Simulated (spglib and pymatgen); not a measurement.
# KNaLaTaO$_{5}$ in P4/nmm

Space group P4/nmm, origin choice 1 (No. 129); a = b = 5.849 Å, c = 8.360 Å, α = β = γ = 90.00°

| atom | site | symmetry | x | y | z |
|---|---|---|---|---|---|
| K | 2a | -4m2 | 0.0000 | 0.0000 | 0.0000 |
| Na | 2c | 4mm | 0.5000 | 0.0000 | 0.2411 |
| La | 2b | -4m2 | 0.5000 | 0.5000 | 0.5000 |
| Ta | 2c | 4mm | 0.0000 | 0.5000 | 0.2540 |
| O | 2c | 4mm | 0.0000 | 0.5000 | 0.0319 |
| O | 8j | ..m | 0.2284 | 0.2716 | 0.3247 |

In the conventional cell, repeated periodically, the La atom at (0.5000, 0.5000, 0.5000) of the first cell is replaced by Sc; no atom relaxes.

What space group results, and how do the sites split?

Tetragonal, point group -42m (order 8, from 16), Pearson symbol tP18. (No energy is implied.) Sites in one of the equivalent settings:

Space group P-4m2 (No. 115); a = b = 5.849 Å, c = 8.360 Å, α = β = γ = 90.00°

```tsv
atom	site	symmetry	x	y	z
K	1b	-4m2	0.5000	0.5000	0.0000
K	1a	-4m2	0.0000	0.0000	0.0000
Na	2g	2mm.	0.5000	0.0000	0.2411
Sc	1c	-4m2	0.5000	0.5000	0.5000
La	1d	-4m2	0.0000	0.0000	0.5000
Ta	2g	2mm.	0.0000	0.5000	0.2540
O	2g	2mm.	0.0000	0.5000	0.0319
O	8l	1	0.2284	0.2716	0.3247
```

The structure is the DFT-relaxed one (GGA, GGA+U or r2SCAN) of Materials Project entry mp-861868. Analysis: spglib and pymatgen, 0.01 Å.
